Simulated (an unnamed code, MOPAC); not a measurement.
Potential energy curve for PH, triplet.

Methods: UKS-PBE = unnamed code with unrestricted PBE/cc-pVTZ; UCCSDT = CCSDT on UHF/cc-pVTZ, frozen core in the unnamed code; UCCSDT(Q) = CCSDT(Q) on UHF/cc-pVTZ, frozen core (unnamed code); MRCISD+Q = FIC MRCISD+Q on CASSCF(6,5)/cc-pVTZ, frozen core (unnamed code); PM7, unrestricted, heats of formation (MOPAC).

Energies are in mEh, each relative to the lowest point of its own curve near equilibrium.

```
R / Å  UKS-PBE  UCCSDT  UCCSDT(Q)  MRCISD+Q    PM7
-----  -------  ------  ---------  --------  -----
1.07      93.4    90.2       90.2      91.0  110.6
1.14      53.8    51.0       51.0      51.8   74.9
1.22      25.1    23.0       23.0      23.7   44.4
1.27      13.8    12.2       12.2      12.8   30.1
1.33       5.3     4.3        4.3       4.8   17.2
1.39       1.0     0.6        0.6       0.8    8.2
1.43       0.0     0.0        0.0       0.0    4.2
1.50       0.9     1.6        1.6       1.6    0.4
1.51       1.3     2.1        2.1       2.1    0.2
1.56       3.8     5.0        5.0       5.1    0.0
1.66      11.5    13.4       13.4      13.5    3.9
1.74      19.3    21.6       21.5      21.7   10.1
1.92      39.3    41.6       41.5      41.7   30.3
2.11      60.7    61.8       61.6      61.8   54.3
2.39      87.5    85.2       84.9      84.9   81.6
2.54      97.7    93.9       93.5      93.5   90.5
2.84     109.4   104.4      104.0     103.8   99.8
3.12     114.3   108.7      108.4     108.1      —
3.56     117.2   111.0      110.9     110.5      —
3.85     117.9   111.4      111.4     111.0      —
4.29     118.3   111.6      111.6     111.3      —
5.01     118.5   111.7      111.7     111.4      —
5.68     118.5   111.7      111.7     111.5      —
```

A dash means that the run gave no value there, or that the column was ended at a point which the program doubted or which failed a test of continuity chosen for this set; such a test can also cut sound points.

The unrestricted determinant behind UKS-PBE is spin-contaminated at 2.39 to 5.68 Å (<S²> up to 3.0, against 2.00 for a pure triplet). The unrestricted determinant behind UCCSDT, UCCSDT(Q) is spin-contaminated at 1.92 to 5.68 Å (<S²> up to 3.0, against 2.00 for a pure triplet).
